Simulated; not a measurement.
Input file for the program: R-B97M-V/def2-TZVPP on C5H6O2 (SMILES OCc1ccco1).

Input for the program:
```yaml
crystal:
  periodic: [false, false, false]
  atoms:
    - {symbol: O, position_ang: [2.45780928, -0.09713253, 0.73243074]}
    - {symbol: C, position_ang: [1.63996667, -0.53006125, -0.35556108]}
    - {symbol: C, position_ang: [0.20427695, -0.20144761, -0.18562485]}
    - {symbol: C, position_ang: [-0.60909990, 0.71897647, -0.77057184]}
    - {symbol: C, position_ang: [-1.89363409, 0.58606873, -0.15486700]}
    - {symbol: C, position_ang: [-1.76741503, -0.40533587, 0.76111161]}
    - {symbol: O, position_ang: [-0.50045450, -0.89732949, 0.75673870]}
    - {symbol: H, position_ang: [2.26925724, 0.83428541, 0.89476373]}
    - {symbol: H, position_ang: [1.78111915, -1.61022682, -0.40933296]}
    - {symbol: H, position_ang: [1.97931295, -0.09494764, -1.30199676]}
    - {symbol: H, position_ang: [-0.32775123, 1.40649702, -1.55077704]}
    - {symbol: H, position_ang: [-2.78509527, 1.15038827, -0.36921466]}
    - {symbol: H, position_ang: [-2.44829223, -0.85973468, 1.45871993]}
basis:
  gaussian:
    orbitals: def2-TZVPP
hamiltonian:
  xc: {name: B97M-V}
scf: {lower_state_search: off}
```

Output:

```
WARN dft: RAYON_NUM_THREADS=6 ignored (pool sized by the plan → 6); use --threads N
Functional definition: B97M-V
these checks for a lower state are left out or cut short: stability, starts, cluster_reference, orbital_swaps, neighbouring_geometries, increment
integrals: 0.28 GiB planned
1556 factors; their error is unknown
mean field: 2.14 GiB planned
mean field evaluation 1: about -9367.7079 eV, gradient 7.0e1 eV
mean field evaluation 2: about -9357.6585 eV, gradient 9.6e1 eV
mean field evaluation 4: about -9378.4352 eV, gradient 9.1e0 eV
mean field evaluation 8: about -9378.6191 eV, gradient 3.9e-1 eV
mean field evaluation 16: about -9378.5775 eV, gradient 1.9e-3 eV
mean field -9378.57753921 eV, -344.6563675379 hartree, gradient 2.8e-6 eV, S^2 0.000000; 0 other end points of the search recorded, 0 dependent functions left out
reference -9378.57760075 eV, -344.6563697992 hartree; 26, 26 occupied and 275, 275 virtual orbitals, 1556 factors
Total energy: -9378.57760075 eV, -344.6563697992 hartree
Checks for a lower state left out: stability, starts, cluster_reference, orbital_swaps, neighbouring_geometries, increment
```

The run converged.

Cost: very roughly 15 core-seconds.
